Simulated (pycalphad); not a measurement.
All values are pycalphad results on the COST 507 light-alloy database (1999) (1 atm), not direct measurements. The database dates from 1999; later assessments differ in places, in temperatures and in the compounds included. Phase fractions are per mole of atoms.

### Question
Give the equilibrium state of Al-89.78Zr (wt.%) at 1670 K.

### Answer
liquid, fraction 0.891, with 89.4 Zr wt.%; bcc, fraction 0.109, with 92.5 Zr wt.%.

### Question
Give the equilibrium state of Al-89.78Zr (wt.%) at 1230 K.

### Answer
```
T = 1230.00 K, P = 101325 Pa, N = 1 mol of atoms
G = -89501 J/mol, H = -798 J/mol, S = 72.12 J/(mol K)  (SER reference)
chemical potentials (J/mol): Al -131692, Zr -73256
phase             fraction      x(Al)      x(Zr)
ALZR3               0.6640     0.2500     0.7500
ALZR2               0.3360     0.3333     0.6667
```

Database names, with the compositions (at.%) that they take in these runs: ALZR2: Zr 67 Al 33; ALZR3: Zr 75 Al 25.
